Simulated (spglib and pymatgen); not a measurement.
**Sm2Ga2Co15: one structure**

A powder of Sm₂Ga₂Co₁₅ is trigonal.

Simulated powder pattern, Cu Kα, λ = 1.54184 Å (kinematic, ideal powder, no thermal factors, no anomalous dispersion; the 18 strongest lines at most, above 1 %, up to 2θ = 90°):

```csv
2θ (°),I/Imax (%)
30.44,30
31.55,19
37.04,50
38.29,51
43.04,78
43.31,100
44.12,34
44.14,31
44.41,16
48.67,31
62.68,11
62.71,15
63.33,15
63.35,15
71.09,14
75.72,11
78.89,20
80.60,17
```

Assign Miller indices and find the cell.

Centring R, a = 8.4068 Å, b = 8.4068 Å, c = 12.3156 Å, α = 90.00°, β = 90.00°, γ = 120.00°. Lines: 30.44° (1 1 -2 3), 31.55° (1 0 -1 4), 37.04° (3 0 -3 0), 38.29° (0 2 -2 4), 43.04° (2 2 -4 0), 43.31° (0 3 -3 3)+(3 0 -3 3), 44.12° (0006), 44.14° (2 1 -3 4), 44.41° (2 0 -2 5), 48.67° (2 2 -4 3), 62.68° (2 1 -3 7), 62.71° (4 1 -5 3)+(1 4 -5 3), 63.33° (2 2 -4 6), 63.35° (3 2 -5 4), 71.09° (3 3 -6 3), 75.72° (2 4 -6 4), 78.89° (6 0 -6 0), 80.60° (0 3 -3 9)+(3 0 -3 9). The structure behind the pattern has space group R-3m, hexagonal axes (No. 166); the lines alone need not fix it.

Structure: Materials Project mp-1188906, relaxed with DFT. Worked out with spglib and pymatgen to 0.01 Å.
